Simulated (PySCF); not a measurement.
Gas-phase reaction: 5 BCl2NH2 = 2 BCl3 + 2 N + 4 HCl + borazine

Energies from PySCF, thermal terms from the rigid-rotor harmonic-oscillator model, ideal gas at 1 bar. † marks an energy on the PBE0/def2-TZVP geometry and frequencies; other levels use their own. MP2 and CCSD(T) freeze the core. Open shells (unrestricted): N (multiplicity 4); the rest are closed-shell singlets. B3LYP is the form with VWN-RPA correlation. BCl2NH2: computed as isolated molecules; such fragments, hydroxides, amides, oligomers or adducts are transient or little studied in the gas. MP2 isn't extrapolated to the basis-set limit; its ΔH°(298 K) is 1272.2 kJ in def2-SVP and 1331.3 kJ in def2-TZVPP. CCSD(T) isn't extrapolated to the basis-set limit. The harmonic model lacks anharmonicity and excited electronic states, which grow with temperature; levels with a mode under 35 cm⁻¹ are left out. Internal rotation in BCl2NH2 is treated as a harmonic vibration of one conformer, which makes the entropy rough.

```json
[
 {"level": "B3LYP/def2-TZVP†", "ΔE electronic, kJ": "1388", "ΔH°(298 K), kJ": "1316", "ΔS°(298 K), J/K": "450", "ΔG°(800 K), kJ": "954"},
 {"level": "BLYP/def2-TZVP†", "ΔE electronic, kJ": "1400", "ΔH°(298 K), kJ": "1328", "ΔS°(298 K), J/K": "450", "ΔG°(800 K), kJ": "966"},
 {"level": "CCSD(T)/def2-SVP†", "ΔE electronic, kJ": "1269", "ΔH°(298 K), kJ": "1198", "ΔS°(298 K), J/K": "450", "ΔG°(800 K), kJ": "836"},
 {"level": "M06-2X/def2-TZVP†", "ΔE electronic, kJ": "1411", "ΔH°(298 K), kJ": "1340", "ΔS°(298 K), J/K": "450", "ΔG°(800 K), kJ": "978"},
 {"level": "MP2/def2-SVP†", "ΔE electronic, kJ": "1344", "ΔH°(298 K), kJ": "1272", "ΔS°(298 K), J/K": "450", "ΔG°(800 K), kJ": "910"},
 {"level": "PBE/def2-SVP", "ΔE electronic, kJ": "1516", "ΔH°(298 K), kJ": "1450", "ΔS°(298 K), J/K": "445", "ΔG°(800 K), kJ": "1092"},
 {"level": "PBE0/def2-SVP†", "ΔE electronic, kJ": "1457", "ΔH°(298 K), kJ": "1386", "ΔS°(298 K), J/K": "450", "ΔG°(800 K), kJ": "1023"},
 {"level": "PBE0/def2-TZVP", "ΔE electronic, kJ": "1428", "ΔH°(298 K), kJ": "1357", "ΔS°(298 K), J/K": "450", "ΔG°(800 K), kJ": "995"},
 {"level": "LDA/def2-TZVP†", "ΔE electronic, kJ": "1699", "ΔH°(298 K), kJ": "1627", "ΔS°(298 K), J/K": "450", "ΔG°(800 K), kJ": "1265"},
 {"level": "ωB97X-V/def2-TZVP†", "ΔE electronic, kJ": "1423", "ΔH°(298 K), kJ": "1351", "ΔS°(298 K), J/K": "450", "ΔG°(800 K), kJ": "989"}
]
```
ΔH° is lowest at CCSD(T)/def2-SVP† and highest at LDA/def2-TZVP†. No reference value is set beside these.
